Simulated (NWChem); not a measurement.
Species: C3H7B; SMILES C=CBC

```xyz
11

B     -0.7310     0.6364    -0.0566
H     -1.8345     1.1106    -0.1213
C      0.4787     1.6390    -0.0235
H      1.4806     1.2000     0.0347
H      0.3582     2.3273     0.8269
H      0.4409     2.2862    -0.9129
C     -0.6104    -0.9122    -0.0116
C      0.5611    -1.5704     0.0587
H     -1.5161    -1.5220    -0.0381
H      0.6272    -2.6575     0.0890
H      1.5123    -1.0424     0.0888
```
Atoms are numbered in this order, from 1.

Results from NWChem. Pople sets run with spherical d functions. The geometry was optimised at B3LYP/6-31G* (spherical d). GIAO values for the isolated, static molecule; σ is the absolute isotropic shielding, δ = σ(reference) − σ with the isolated reference molecule computed at the same levels (11B: boron trifluoride, 13C: tetramethylsilane, 1H: tetramethylsilane).

| level | δ B1 (ppm) | δ H2 (ppm) | δ C3 (ppm) | δ H4 (rotor mean) (ppm) | δ H9 (ppm) | δ H10 (ppm) | δ H11 (ppm) |
|---|---|---|---|---|---|---|---|
| PBE/pcSseg-1 | 62.6 | 7.07 | 9.8 | 1.04 | 7.44 | 6.74 | 6.96 |
| KT2/pcSseg-1 | 57.8 | 6.82 | 8.7 | 0.96 | 7.14 | 6.52 | 6.72 |
| LDA (Slater exchange, VWN5)/pcSseg-1 | 68.6 | 7.36 | 10.8 | 1.09 | 7.69 | 6.87 | 7.09 |
| Hartree-Fock/6-31G* | 57.6 | … | … | … | … | … | … |

Fill in the missing entries.


- Hartree-Fock/6-31G*, δ H2 (ppm): 6.92
- Hartree-Fock/6-31G*, δ C3 (ppm): 7.3
- Hartree-Fock/6-31G*, δ H4 (rotor mean) (ppm): 0.86
- Hartree-Fock/6-31G*, δ H9 (ppm): 6.95
- Hartree-Fock/6-31G*, δ H10 (ppm): 6.64
- Hartree-Fock/6-31G*, δ H11 (ppm): 6.83
